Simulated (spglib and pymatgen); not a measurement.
**LiYSn structure problem**

LiYSn: hexagonal, a = 9.3227 Å, b = 9.3227 Å, c = 7.3896 Å, α = 90.00°, β = 90.00°, γ = 120.00°.

Task: Compute d for (3 0 -1) and (032) and their interplanar angle.

Result: d(3 0 -1) = 2.529 Å, d(032) = 2.175 Å, angle between normals 79.7°; both lie in the zone [1 -2 3].

Task: Give the spacings of the planes (223) and (-2 3 1) and the angle between them.

Result: d(223) = 1.693 Å, d(-2 3 1) = 2.821 Å, angle between normals 61.2°; both lie in the zone [-7 -8 10].

Task: Give the spacings of the planes (-2 0 3) and (123) and the angle between them.

Result: d(-2 0 3) = 2.103 Å, d(123) = 1.917 Å, angle between normals 65.4°; both lie in the zone [-6 9 -4].

The structure is the DFT-relaxed one (GGA, GGA+U or r2SCAN) of Materials Project entry mp-504790. (spglib and pymatgen; tolerance 0.01 Å.)
